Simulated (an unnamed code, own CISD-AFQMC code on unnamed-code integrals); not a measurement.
CH2GeO, SMILES `O=[CH][GeH]` (excited triplet; O–C–Ge–H torsion 180°) (charge 0, multiplicity 3). This triplet is an excited state, 0.95 eV above the relaxed singlet at the level composite: frozen-core CCSD(T) with HF/cc-pVQZ and the correlation energy extrapolated as X^-3 from cc-pVTZ and cc-pVQZ, plus CCSDT(Q) minus CCSD(T) in cc-pVDZ // PBE0-D3(BJ)/def2-TZVP (unnamed code).

Cartesian coordinates (Å):
```xyz
5

O     -1.8260    -0.5147     0.1431
C     -0.7321    -0.0769    -0.0153
Ge     1.0865    -0.7231     0.4923
H     -0.5308     0.8917    -0.5426
H      2.0023     0.4231    -0.0776
```
Charge 0, spin multiplicity 3.

Frozen-core energies in cc-pVDZ from the unnamed code at a geometry from PBE0-D3(BJ)/def2-TZVP; the HF reference has <S^2> = 2.05 and the T1 diagnostic is 0.033.

```csv
level,energy (Ha),difference from CCSDT(Q) (mHa)
HF,-2189.14854,440.40
MP2,-2189.53786,51.08
CCSD,-2189.56823,20.71
CCSD(T),-2189.58503,3.91
CCSDT,-2189.58705,1.89
"phaseless AFQMC, CISD trial (own CISD-AFQMC code on the unnamed code integrals; ±0.39 mHa)",-2189.58734,1.60
CCSDT(Q),-2189.58894,0.00
```
